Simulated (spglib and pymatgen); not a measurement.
**CeCuSn: one structure**

```yaml
crystal:
  lattice:
    - [4.55627, 0.00000, 0.00000]
    - [-2.27814, 3.94585, 0.00000]
    - [0.00000, 0.00000, 8.02088]
  atoms:
    - { symbol: Ce, position: [0.00000, 0.00000, 0.00000] }
    - { symbol: Ce, position: [0.00000, 0.00000, 0.50000] }
    - { symbol: Cu, position: [0.33333, 0.66667, 0.25000] }
    - { symbol: Cu, position: [0.66667, 0.33333, 0.75000] }
    - { symbol: Sn, position: [0.66667, 0.33333, 0.25000] }
    - { symbol: Sn, position: [0.33333, 0.66667, 0.75000] }
```

**Question.** Give the reciprocal lattice vectors (with 2π) and the volume of the Brillouin zone.

**Answer.** rows in 1/Å:
```
1.3790  0.7962  0.0000
0.0000  1.5924  0.0000
0.0000  0.0000  0.7834
```

Zone volume 1.720 Å⁻³.

**Question.** Reduce the Γ-centred 11×11×6 Monkhorst–Pack mesh by symmetry and time reversal: how many points are left?

**Answer.** 64 of 726.

Structure: Materials Project mp-22761, relaxed with DFT. (spglib and pymatgen; tolerance 0.01 Å.)
